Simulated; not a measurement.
# BaNaYWO6 (F-43m): G0W0 under other settings

A base run on BaNaYWO6 (F-43m), then changed inputs.

Program: an electronic-structure code. Level of theory: G0W0 on PBE, plane waves, PAW; PAW set soft_1. Results are calculated unless marked as measured.

## (1) The structure

The structure is cubic, space group F-43m (No. 216). Conventional cell: a = 8.414 Å, b = 8.414 Å, c = 8.414 Å, α = 90.00°, β = 90.00°, γ = 90.00°. Nearest to Na lie 12 O at 2.98 Å. Ba has 12 O at 2.98 Å nearest. Nearest to Y lie 6 O at 2.25 Å. Nearest to W lie 6 O at 1.96 Å. Nearest to O lie 1 W at 1.96 Å and 1 Y at 2.25 Å and 2 Ba at 2.98 Å and 2 Na at 2.98 Å. Farther neighbours and most contacts between anions are not listed.

The cell and positions are those that the Materials Project relaxed with its own functionals (PBE, PBE+U or r2SCAN), kept fixed. Spin-orbit coupling is left out unless a step names it.

## (2) The base run: 2×2×2 mesh, 379 empty bands, screening to 108 eV, PAW set soft_1 files

G0W0 replaces the xc potential by the self-energy, built once from these orbitals. Only a window of levels is corrected, while the sums run over the empty bands that the input names. This step takes PAW set soft_1 files.

input.yaml

```yaml
crystal:
  lattice:
    - [0.0, 4.20678254, 4.20678254]
    - [4.20678254, 0.0, 4.20678254]
    - [4.20678254, 4.20678254, 0.0]
  atoms:
    - { symbol: Na, position: [0.25, 0.25, 0.25] }
    - { symbol: Ba, position: [0.75, 0.75, 0.75] }
    - { symbol: "Y", position: [0.5, 0.5, 0.5] }
    - { symbol: W, position: [0.0, 0.0, 0.0] }
    - { symbol: O, position: [0.7675462, 0.2324538, 0.2324538] }
    - { symbol: O, position: [0.2324538, 0.7675462, 0.7675462] }
    - { symbol: O, position: [0.7675462, 0.7675462, 0.2324538] }
    - { symbol: O, position: [0.2324538, 0.2324538, 0.7675462] }
    - { symbol: O, position: [0.2324538, 0.7675462, 0.2324538] }
    - { symbol: O, position: [0.7675462, 0.2324538, 0.7675462] }
kpoints:
  mp_grid: { grid: [2, 2, 2] }
hamiltonian:
  xc: pbe
  pseudopotentials: { kind: paw, paw: { folder: soft_1 } }
scf:
  occupations: { method: fixed }
gw:
  n_empty_bands: 379
  ecut_chi: 108
  qp_bands: [v3, c3]
  qp_kpoints: band_edges
  screening: { model: contour_deformation }
```

On the command line:

```sh
$ dft run input.yaml --threads 2 --pin off --max-ram 92160MiB --backend cuda --events-out ev --progress --plain --runs-dir out --devices 1 --max-vram 13GiB
```

Numbers of over 12 decimals in the logs are rounded to 6 here.

Output:

```text
GPUs: using 1 of 1 available (devices: 1).
Engine: dft, x86_64-unknown-linux-gnu
Pseudopotentials: kind: paw
Pseudopotential: Na, paw, valence charge 9, recommended cutoff 420 eV (normal), soft_1/Na.paw
Pseudopotential: Ba, paw, valence charge 10, recommended cutoff 420 eV (normal), soft_1/Ba.paw
Pseudopotential: Y, paw, valence charge 11, recommended cutoff 420 eV (normal), soft_1/Y.paw
Pseudopotential: W, paw, valence charge 14, recommended cutoff 420 eV (normal), soft_1/W.paw
Pseudopotential: O, paw, valence charge 6, recommended cutoff 420 eV (normal), soft_1/O.paw
Functional definition: PBE
  parameter kappa = 0.804
  parameter beta = 0.066725
  exchange = pbe_x(kappa = kappa, mu = beta*pi^2/3)
  correlation = pbe_c(beta = beta)
device memory: the entry about to start is reckoned to put 1.9 GiB on a device that reports 52.1 GiB free (of which the cap on the GPU budget leaves the run 13.0 GiB)
GPU FFT provider: cuFFT
GPU libraries: cuBLAS 13.8.2, cuFFT 12.4.0, cuSOLVER 12.3.4
Crystal: 10 atoms, lattice volume = 148.895 Å³
Basis set: ecut = 420 eV, 2891 PW (Γ)
Bands: 50, of which v1, the nominal top of the filled ones, is band 40 counted from 1 (39 counted from 0)
Symmetry: 24 space group operations
Space group: F-43m (ITA 216), of the structure as read, at distance tolerance 5.3e-5 Å
k-points: 3 of 8
Non-local potential: Na, projectors of the file, l = 0: 3, l = 1: 2, l = 2: 1
Non-local potential: Ba, projectors of the file, l = 0: 3, l = 1: 2, l = 2: 2, l = 3: 2
Non-local potential: Y, projectors of the file, l = 0: 3, l = 1: 2, l = 2: 2, l = 3: 1
Non-local potential: W, projectors of the file, l = 0: 3, l = 1: 2, l = 2: 2, l = 3: 1
Non-local potential: O, projectors of the file, l = 0: 2, l = 1: 2, l = 2: 1
PAW form: soft (Blöchl's): semilocal exchange-correlation on the pseudo side does not see the compensation charge
PAW one-centre angular grid: Na, 110 points (default); XC on 64 Gauss nodes
PAW one-centre angular grid: Ba, 194 points (default); XC on 64 Gauss nodes
PAW one-centre angular grid: Y, 590 points (default); XC on 64 Gauss nodes
PAW one-centre angular grid: W, 590 points (default); XC on 64 Gauss nodes
PAW one-centre angular grid: O, 110 points (default); XC on 64 Gauss nodes
Initial density: superposition of atomic densities (chi_scale 0.1, normalization cell, long waves kept (reshape's long-wave potential 0.01 eV rms))
Initial wavefunctions: pseudopotential atomic-orbital guess
GPU buffer pool allocated for 64000 grid points (all kernels)
GPU transforms: local potential and band sums: pruned to the plane-wave sphere, on 40×40×40
Functional: x = pbe(κ = 0.804, μ = 0.219515), c = pbe(β = 0.066725)
[...]
NSCF: frozen V_eff on 3 k-points
G₀W₀ screening: q 1/3
[... further progress lines ...]
device memory: the entry about to start is reckoned to put 0.8 GiB on a device that reports 49.7 GiB free (of which the cap on the GPU budget leaves the run 13.0 GiB)
NSCF: frozen V_eff on 1 k-points
device memory: the entry about to start is reckoned to put 0.8 GiB on a device that reports 49.7 GiB free (of which the cap on the GPU budget leaves the run 13.0 GiB)
NSCF: frozen V_eff on 1 k-points
SCF converged after 10 iterations
Free energy (F): -25087.326489 eV
Harris-Foulkes:  -25087.326489 eV  (|F-HF|=1.33e-8)
Internal energy: -25087.326489 eV  (E = F + TS)
E sigma→0 (E₀):  -25087.326489 eV
Fermi energy:    7.645364 eV
--- Per-component energies (eV) ---
  E_band       = -594.267164
  E_kinetic    = 2013.182693
  E_local      = -5546.744162  (includes V_loc(G=0)·N_el)
  E_nonlocal   = 684.357867
  E_hartree    = 2006.890313
  E_xc         = -1112.430121
  E_vxc        = -1162.043398  (∫ρ·V_xc dr)
  E_paw        = -17855.305730  (= ΣΔE_a)
  E_vpaw       = -596.812192  (= ΣTr[D̂ρ^β])
  E_aug_tail   = 0.004819  (compensation charges beyond the density's cutoff)
  E_ewald      = -5277.282168
  E_smearing   = -0.000000  (= −TS)
  E_closure    = -0.000000  (closes the sum)
  Σ components = -25087.326489   (vs F -25087.326489, Δ=0.00e0)
--- Band table (eV) ---
  k-point 0: bands = [... 36 lower, 7.0953, 7.6454, 7.6454, 7.6454, 10.1243, 10.1243, 10.1243, 12.0881, ... 6 higher]
  k-point 1: bands = [... 36 lower, 6.8673, 7.2022, 7.2022, 7.3586, 10.8433, 11.0273, 11.0273, 13.5564, ... 6 higher]
  k-point 2: bands = [... 36 lower, 6.4456, 6.9615, 6.9615, 7.6220, 10.0301, 11.4447, 11.4447, 13.9912, ... 6 higher]
--- G₀W₀: contour deformation, 6 samples at zero and on the imaginary axis and 1 off it, 8 q-points, 379 empty bands' worth ---
  eigenvalues of the whole cell's RPA ε∞ on this k-mesh (on a slab, of 1 + 4πα/V) = 5.2225, 5.2225, 5.2225; static W/v taken at q = 0 is 0.191477
  gw.qp_kpoints: band_edges: 3 of 3 stored k-points solved, in 1 pass; an edge of the gap read off the rows below is read off those points alone
    ik  band        ε_KS         Σx   Σc(E_QP)       V_xc       Z   E_QP_lin       E_QP  E_QP is
     0    38      7.6454   -25.8007     4.7907   -20.6036  0.7193     7.2355     7.2390  root
     0    39      7.6454   -25.8007     4.7907   -20.6036  0.7193     7.2355     7.2390  root
     0    40      7.6454   -25.8007     4.7907   -20.6036  0.7193     7.2355     7.2390  root
     0    41     10.1243   -13.2440    -4.2765   -18.3370  0.7790    10.9511    10.9407  root
     0    42     10.1243   -13.2440    -4.2765   -18.3370  0.7790    10.9511    10.9407  root
     0    43     10.1243   -13.2440    -4.2765   -18.3370  0.7790    10.9511    10.9407  root
     1    38      7.2022   -25.1163     4.7903   -19.8451  0.7175     6.7160     6.7213  root
     1    39      7.2022   -25.1163     4.7903   -19.8451  0.7175     6.7160     6.7213  root
[...]
2    40      7.6220   -25.7281     4.7812   -20.5350  0.7194     7.2067     7.2102  root
     2    41     10.0301   -13.0729    -4.4537   -18.3341  0.7809    10.8478    10.8375  root
     2    42     11.4447   -16.8001    -4.3482   -22.1999  0.7478    12.5182    12.4963  root
     2    43     11.4447   -16.8001    -4.3482   -22.1999  0.7478    12.5182    12.4963  root
```

Run time: 13 s. Hardware: 1 × NVIDIA H100 80GB HBM3 (shared by 6 runs) with 2 threads of AMD EPYC 7R13 (Zen 3), shared host; peak memory 1.2 GiB.

Numbers from this step:

| Quantity | Value |
| --- | --- |
| bands summed | 419 |
| RPA ε∞ on this mesh (eigenvalues) | 5.223, 5.223, 5.223 |
| plane waves in the screening matrix | 339 |
| q-points in the mesh | 8 |
| G0W0 gap on the mesh | 3.599 eV |
| k of the valence top | 0, 0, 0 |
| k of the conduction bottom | 0, -0.5, -0.5 |
| starting gap on the mesh | 2.385 eV |
| Z at the valence top | 0.7193 |
| Z at the conduction bottom | 0.7809 |
| least direct G0W0 gap on the computed points | 3.627 eV |

The gap on the mesh goes from 2.38 eV to 3.60 eV, a correction of +1.21 eV. Between the two edge states, bare exchange in place of the xc potential would open the gap by 10.46 eV, and correlation takes back 9.24 eV.

## (3) Variant: wavefunction cutoff

input.yaml, as its differences from that of step 2:

```diff
@@ -24,4 +24,4 @@
 gw:
-  n_empty_bands: 379
-  ecut_chi: 108
+  n_empty_bands: 338
+  ecut_chi: 100
   qp_bands: [v3, c3]
@@ -29 +29,3 @@
   screening: { model: contour_deformation }
+basis:
+  ecutwfc: 300
```

Output:

```text
Warning: basis.ecutwfc = 300 eV is below the records' recommended 420 eV, and the density's cutoff is lower with it unless basis.ecutrho_ratio is high enough to keep the records' density cutoff: compare with a run at a higher cutoff
GPUs: using 1 of 1 available (devices: 1).
[...]
GPU FFT provider: cuFFT
GPU libraries: cuBLAS 13.8.2, cuFFT 12.4.0, cuSOLVER 12.3.4
Crystal: 10 atoms, lattice volume = 148.895 Å³
Basis set: ecut = 300 eV, 1807 PW (Γ)
Bands: 50, of which v1, the nominal top of the filled ones, is band 40 counted from 1 (39 counted from 0)
[... 1 set-up line left out ...]
[...]
k-points: 3 of 8
[...]
GPU buffer pool allocated for 46656 grid points (all kernels)
[...]
SCF iter   1: F=—  HF=-25092.180659 eV  |F-HF|=—  |Δ(HF+E_count)|=         —  Δρ=8.44e-2  dr2=2.64e1  ethr=3.10e-3  ⟨swp⟩=5.0  Hψ=490  notcnv=0  defer=17
[...]
SCF iter  10: F=-25085.405079 eV  HF=-25085.405079 eV  |F-HF|=1.09e-8  |Δ(HF+E_count)|=   5.53e-8  Δρ=3.69e-6  dr2=3.23e-8  ethr=1.25e-10  ⟨swp⟩=11.3  Hψ=640  notcnv=0
SCF 1 converged in 10 iterations: F = -25085.405079 eV  dr2 = 3.23e-8
[...]
NSCF: frozen V_eff on 3 k-points
[...]
G₀W₀ screening: q 1/3
[... further progress lines ...]
[...]
SCF converged after 10 iterations
Free energy (F): -25085.405079 eV
[...]
Internal energy: -25085.405079 eV  (E = F + TS)
E sigma→0 (E₀):  -25085.405079 eV
Fermi energy:    7.633986 eV
[...]
--- Band table (eV) ---
  k-point 0: bands = [... 36 lower, 7.0850, 7.6340, 7.6340, 7.6340, 10.1193, 10.1193, 10.1193, 12.0743, ... 6 higher]
  k-point 1: bands = [... 36 lower, 6.8642, 7.2108, 7.2108, 7.3589, 10.8407, 11.0206, 11.0206, 13.5580, ... 6 higher]
  k-point 2: bands = [... 36 lower, 6.4444, 6.9654, 6.9654, 7.6202, 10.0258, 11.4391, 11.4391, 13.9813, ... 6 higher]
[...]
bands read: the sum over 378 bands ends inside a degenerate multiplet in 1 slot, whose members it reads at an even weight; the widest, k=2: bands 378 to 379 (counted from 1) at 1/2 each
[...]
0    38      7.6340   -25.7665     4.8387   -20.5512  0.7198     7.2544     7.2573  root
     0    39      7.6340   -25.7665     4.8387   -20.5512  0.7198     7.2544     7.2573  root
     0    40      7.6340   -25.7665     4.8387   -20.5512  0.7198     7.2544     7.2573  root
     0    41     10.1193   -13.2418    -4.2370   -18.3338  0.7793    10.9858    10.9742  root
     0    42     10.1193   -13.2418    -4.2370   -18.3338  0.7793    10.9858    10.9742  root
     0    43     10.1193   -13.2418    -4.2370   -18.3338  0.7793    10.9858    10.9742  root
     1    38      7.2108   -25.0647     4.8313   -19.7708  0.7184     6.7434     6.7483  root
     1    39      7.2108   -25.0647     4.8313   -19.7708  0.7184     6.7434     6.7483  root
[...]
2    40      7.6202   -25.6869     4.8267   -20.4730  0.7201     7.2299     7.2330  root
     2    41     10.0258   -13.0757    -4.4158   -18.3376  0.7812    10.8832    10.8718  root
     2    42     11.4391   -16.7649    -4.2960   -22.1552  0.7485    12.5571    12.5334  root
     2    43     11.4391   -16.7649    -4.2960   -22.1552  0.7485    12.5571    12.5334  root
```

Wall time 12 s (1 × NVIDIA H100 80GB HBM3 (shared by 6 runs) with 2 threads); peak memory 1.2 GiB.

The G0W0 gap on the mesh is 3.614 eV.

Against the base:

```tsv
setting	base	variant
empty bands	379	338
screening cutoff (eV)	108	100
typed cutoff	-	300
```

```tsv
quantity	variant	base
starting gap on the mesh	2.392	2.385
G0W0 gap on the mesh	3.614	3.599
least direct G0W0 gap on the computed points	3.639	3.627
Z at the valence top	0.720	0.719
Z at the conduction bottom	0.781	0.781
```

## (4) Variant: plasmon pole at a typed frequency

input.yaml, as its differences from that of step 3:

```diff
@@ -28,4 +28,3 @@
   qp_kpoints: band_edges
-  screening: { model: contour_deformation }
-basis:
-  ecutwfc: 300
+  screening: { model: godby_needs }
+  plasmon_pole_fit_frequency: 15
```

Output:

```text
GPUs: using 1 of 1 available (devices: 1).
[...]
GPU FFT provider: cuFFT
GPU libraries: cuBLAS 13.8.2, cuFFT 12.4.0, cuSOLVER 12.3.4
Crystal: 10 atoms, lattice volume = 148.895 Å³
Basis set: ecut = 420 eV, 2891 PW (Γ)
Bands: 50, of which v1, the nominal top of the filled ones, is band 40 counted from 1 (39 counted from 0)
[... 1 set-up line left out ...]
[...]
k-points: 3 of 8
[...]
GPU buffer pool allocated for 64000 grid points (all kernels)
[...]
SCF iter   1: F=—  HF=-25094.058941 eV  |F-HF|=—  |Δ(HF+E_count)|=         —  Δρ=8.40e-2  dr2=2.65e1  ethr=3.10e-3  ⟨swp⟩=4.7  Hψ=491  notcnv=0  defer=19
[...]
SCF iter  10: F=-25087.326489 eV  HF=-25087.326489 eV  |F-HF|=1.33e-8  |Δ(HF+E_count)|=   2.99e-8  Δρ=3.89e-6  dr2=3.76e-8  ethr=1.25e-10  ⟨swp⟩=12.0  Hψ=651  notcnv=0
SCF 1 converged in 10 iterations: F = -25087.326489 eV  dr2 = 3.76e-8
[...]
G₀W₀ screening: q 1/3
[... further progress lines ...]
[...]
SCF converged after 10 iterations
Free energy (F): -25087.326489 eV
[...]
Internal energy: -25087.326489 eV  (E = F + TS)
E sigma→0 (E₀):  -25087.326489 eV
Fermi energy:    7.645364 eV
[...]
--- Band table (eV) ---
  k-point 0: bands = [... 36 lower, 7.0953, 7.6454, 7.6454, 7.6454, 10.1243, 10.1243, 10.1243, 12.0881, ... 6 higher]
  k-point 1: bands = [... 36 lower, 6.8673, 7.2022, 7.2022, 7.3586, 10.8433, 11.0273, 11.0273, 13.5564, ... 6 higher]
  k-point 2: bands = [... 36 lower, 6.4456, 6.9615, 6.9615, 7.6220, 10.0301, 11.4447, 11.4447, 13.9912, ... 6 higher]
--- G₀W₀: ω_p = 15.0000 eV, 8 q-points, 338 empty bands' worth ---
[...]
GN-PPA: 293932/933797 pairs with Re ω̃² < 0 across q-mesh
[...]
0    38      7.6454   -25.8007     4.9167   -20.6036  0.7401     7.3642     7.3650  root
     0    39      7.6454   -25.8007     4.9167   -20.6036  0.7401     7.3642     7.3650  root
     0    40      7.6454   -25.8007     4.9167   -20.6036  0.7401     7.3642     7.3650  root
     0    41     10.1243   -13.2440    -4.1365   -18.3370  0.7912    11.0879    11.0808  root
     0    42     10.1243   -13.2440    -4.1365   -18.3370  0.7912    11.0879    11.0808  root
     0    43     10.1243   -13.2440    -4.1365   -18.3370  0.7912    11.0879    11.0808  root
     1    38      7.2022   -25.1163     4.9030   -19.8451  0.7415     6.8326     6.8340  root
     1    39      7.2022   -25.1163     4.9030   -19.8451  0.7415     6.8326     6.8340  root
[...]
2    40      7.6220   -25.7281     4.9059   -20.5350  0.7404     7.3340     7.3348  root
     2    41     10.0301   -13.0729    -4.3173   -18.3341  0.7927    10.9812    10.9740  root
     2    42     11.4447   -16.8001    -4.1673   -22.1999  0.7657    12.6891    12.6771  root
     2    43     11.4447   -16.8001    -4.1673   -22.1999  0.7657    12.6891    12.6771  root
```

Elapsed: 9.2 s, on 1 × NVIDIA H100 80GB HBM3 (shared by 6 runs) with 2 threads; peak memory 1.3 GiB; 8.7 s of CPU time.

The G0W0 gap on the mesh is 3.609 eV.

Against the base:

```tsv
setting	base	variant
empty bands	379	338
screening cutoff (eV)	108	100
frequency model	contour deformation	plasmon pole
plasmon pole fit frequency	-	15
```

```tsv
quantity	variant	base
starting gap on the mesh	2.385	2.385
G0W0 gap on the mesh	3.609	3.599
least direct G0W0 gap on the computed points	3.639	3.627
Z at the valence top	0.740	0.719
Z at the conduction bottom	0.793	0.781
```

## (5) What came out

* base: 3.60 eV, 13 s
* wavefunction cutoff: 3.61 eV, 12 s
* plasmon pole at a typed frequency: 3.61 eV, 9.2 s

In words: Wavefunction cutoff: the gap moves by +0.02 eV (the plane-wave cutoff goes from 420 to 300 eV). The variant differs from the base in empty bands, screening cutoff and typed cutoff together, so the change can't be laid to one of them. Plasmon pole at a typed frequency: the gap moves by +0.01 eV. The variant differs from the base in empty bands, screening cutoff, frequency model and plasmon pole fit frequency together, so the change can't be laid to one of them. All runs here use a coarse mesh and modest cutoffs; they test settings and are not final values. The 2×2×2 mesh is coarse for this cell (its supercell is 12 Å along the shortest edge). The RPA ε∞ on it, from the PBE start, is 5.22; such meshes misread the long-range screening, most where the gap is narrow. The many-body steps are scalar-relativistic: spin-orbit coupling is not in them.

[Paths, hosts, dates, memory and timing lines, banners, echoed tables and standing remarks are left out of the program output.]

[Logs are printed without paths, hosts, clocks, repeated set-up lines and the standing remarks that a program may print on its own settings, such as how far it seeks lower states.]

[Runs of the session that timed out or met a known fault of the program may be left out.]

[Cells called generated may have been cut or substituted from an entry of the Crystallography Open Database or the Materials Project.]

[Hosts, paths, dates, database ids (printed as entryN), source tags and the programs' standing remarks are cut or masked in the printed files.]
